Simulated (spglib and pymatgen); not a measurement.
HoCoC2 in Amm2

Space group Amm2 (No. 38); a = 3.528 Å, b = 4.466 Å, c = 5.951 Å, α = β = γ = 90.00°

```tsv
atom	site	symmetry	x	y	z
Ho	2a	mm2	0.0000	0.0000	0.9987
Co	2b	mm2	0.5000	0.5000	0.1146
C	4e	m..	0.5000	0.1541	0.3058
```

### Question
Describe the stacking of atomic layers parallel to (010) and the surface mesh of an ideal cut.

### Answer
Surface mesh 3.528 Å × 5.951 Å, angle 90.0°, area 21.00 Å². The stacking repeats (up to a lateral shift) every 2.233 Å. Layers (atoms within 0.1 Å grouped), per mesh:

| layer | height (Å) | atoms | gap to next (Å) |
|---|---|---|---|
| 1 | 0.00 | C | 0.69 |
| 2 | 0.69 | Co Ho | 0.69 |
| 3 | 1.38 | C | 0.86 |

The structure is the DFT-relaxed one (GGA, GGA+U or r2SCAN) of Materials Project entry mp-9241. Worked out with spglib and pymatgen to 0.01 Å.
